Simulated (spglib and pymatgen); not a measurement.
An unreduced description of a crystal follows.

```
CELL_PARAMETERS angstrom
      6.14961     0.00000   -11.01283
      6.14961     0.00000    11.01283
      0.00000    -6.50296    11.01283
ATOMIC_POSITIONS crystal
  Cl 0.03447 0.76927 0.86642
  Cl 0.49427 0.29007 0.80722
  Cl 0.27407 0.00867 0.50442
  Cl 0.74577 0.54137 0.45362
  Cl 0.19877 0.58837 0.35962
  Cl 0.27637 0.07197 0.95362
  Cl 0.80907 0.54367 0.00442
  Cl 0.59367 0.69067 0.00602
  Cl 0.97507 0.37247 0.50482
  Cl 0.83497 0.95697 0.32022
  Cl 0.07467 0.22907 0.94682
  Cl 0.37687 0.47067 0.30842
  Cl 0.04847 0.78327 0.36642
  Cl 0.67627 0.10647 0.30882
  Cl 0.22937 0.61897 0.85962
  Cl 0.42137 0.87057 0.49302
  Cl 0.12707 0.22407 0.50602
  Cl 0.71127 0.14147 0.80882
  Cl 0.52767 0.32347 0.30722
  Cl 0.94717 0.39637 0.99302
  Cl 0.86077 0.98277 0.82022
  Cl 0.34707 0.44087 0.80842
  Cl 0.44527 0.84267 0.00482
  Cl 0.58867 0.74307 0.44682
  Os 0.23467 0.33307 0.65662
  Os 0.48467 0.58307 0.15662
  Se 0.04157 0.51717 0.11362
  Se 0.83457 0.22417 0.69962
  Se 0.59357 0.98317 0.19962
  Se 0.30057 0.77617 0.61362
```

Problem. Determine the space group and list the independent atoms.

Solution. Orthorhombic, point group mm2, Pearson symbol oF120; the primitive cell holds 30 atoms. Sites, in one of the equivalent choices of origin:

Space group Fdd2 (No. 43); a = 12.2992 Å, b = 13.0059 Å, c = 22.0257 Å, α = 90.00°, β = 90.00°, γ = 90.00°

```tsv
atom	site	symmetry	x	y	z
Os	8a	..2	0.0000	0.0000	0.4152
Se	16b	1	0.2545	0.0215	0.2481
Cl	16b	1	0.3575	0.0761	0.1732
Cl	16b	1	0.1320	0.1451	0.2421
Cl	16b	1	0.1399	0.1741	0.5916
Cl	16b	1	0.1417	0.1747	0.7412
Cl	16b	1	0.1121	0.1682	0.0716
Cl	16b	1	0.1097	0.1485	0.4181
```

The structure is the DFT-relaxed one (GGA, GGA+U or r2SCAN) of Materials Project entry mp-582444. (spglib and pymatgen; tolerance 0.01 Å.)
